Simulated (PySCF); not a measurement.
Gas-phase reaction: Cl2 + C2H6 ⇌ 2 CH3Cl

Computed with PySCF and rigid-rotor harmonic-oscillator thermochemistry at 1 bar. Table values come from the NASA 1993 polynomials. † marks an energy on the PBE0/def2-TZVP geometry and frequencies. MP2 and CCSD(T) freeze the core. All species are closed-shell singlets. B3LYP is the form with VWN-RPA correlation. MP2 isn't extrapolated to the basis-set limit; its ΔH°(298 K) is -88.6 kJ in def2-SVP and -92.3 kJ in def2-TZVPP. CCSD(T) isn't extrapolated to the basis-set limit; its ΔH°(298 K) is -80.3 kJ in def2-SVP and -85.3 kJ in def2-TZVPP. The harmonic model lacks anharmonicity and excited electronic states, which grow with temperature; levels with a mode under 35 cm⁻¹ are left out. Internal rotation in C2H6 is treated as a harmonic vibration of one conformer, which makes the entropy rough.

```tsv
level	ΔH°(298 K), kJ	minus table	ΔG°(1000 K), kJ
table	-80.1	-	-94.5
B3LYP/def2-TZVP†	-77.1	3.0	-93.2
BLYP/def2-TZVP†	-71.3	8.8	-87.4
CCSD(T)/def2-TZVPP†	-85.3	-5.2	-101.4
HF/def2-TZVP†	-98.0	-17.9	-114.0
M06-2X/def2-TZVP†	-83.9	-3.8	-100.0
MP2/def2-SVP†	-88.6	-8.5	-104.7
PBE/def2-TZVP†	-73.4	6.7	-89.5
PBE0/def2-QZVP†	-80.6	-0.5	-96.7
LDA/def2-TZVP†	-71.7	8.4	-87.8
```
